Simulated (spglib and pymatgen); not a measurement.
An unreduced description of a crystal follows.

```cif
data_PrZn5
_chemical_formula_sum 'Pr1 Zn5'
_space_group_name_H-M_alt 'P 1'
_space_group_IT_number 1
_cell_length_a 6.81425
_cell_length_b 6.81425
_cell_length_c 5.35663
_cell_angle_alpha 141.822
_cell_angle_beta 113.144
_cell_angle_gamma 94.191
loop_
_space_group_symop_operation_xyz
  'x, y, z'
loop_
_atom_site_label
_atom_site_type_symbol
_atom_site_fract_x
_atom_site_fract_y
_atom_site_fract_z
_atom_site_occupancy
Pr1 Pr 0.76591 0.50600 0.94917 1
Zn1 Zn 0.26591 0.50600 0.94917 1
Zn2 Zn 0.26591 0.50600 0.44917 1
Zn3 Zn 0.09924 0.83934 0.94917 1
Zn4 Zn 0.76591 0.00600 0.94917 1
Zn5 Zn 0.43257 0.17267 0.94917 1
```

Q: Reduce this cell to its standard setting and name the space group.

A: Hexagonal, point group 6/mmm, Pearson symbol hP6; the primitive cell holds 6 atoms. Sites, in one of the equivalent choices of origin:

Space group P6/mmm (No. 191); a = 5.357 Å, b = 5.357 Å, c = 4.212 Å, α = 90.00°, β = 90.00°, γ = 120.00°

| atom | site | symmetry | x | y | z |
|---|---|---|---|---|---|
| Pr | 1a | 6/mmm | 0.0000 | 0.0000 | 0.0000 |
| Zn | 3g | mmm | 0.5000 | 0.5000 | 0.5000 |
| Zn | 2c | -6m2 | 0.3333 | 0.6667 | 0.0000 |

The structure is the DFT-relaxed one (GGA, GGA+U or r2SCAN) of Materials Project entry mp-12602. (spglib and pymatgen; tolerance 0.01 Å.)
